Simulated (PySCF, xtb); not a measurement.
CH6O3Si2, SMILES O=C[SiH2][SiH](O)O. One conformer was computed; it need not be the lowest.

Harmonic wavenumbers (cm⁻¹) from GFN2-xTB (xtb) at its own minimum, in rising order: 44, 74, 99, 141, 187, 228, 313, 355, 382, 444, 469, 510, 592, 673, 713, 727, 763, 791, 796, 845, 885, 929, 1350, 1721, 2163, 2192, 2208, 2706, 3624, 3660.

**Question.** What does B3LYP-D3(BJ)/def2-SVP (PySCF) give at its own minimum? (The exact figures need the calculation; the answer reports its results.)

**Answer.** 58, 110, 140, 182, 218, 242, 343, 387, 425, 465, 581, 604, 660, 727, 784, 809, 861, 885, 913, 927, 951, 1046, 1383, 1752, 2198, 2220, 2237, 2846, 3642, 3849. Paired by order, the mean absolute difference is 62 cm⁻¹ and the zero-point energies are 43.7 and 46.4 kcal/mol.
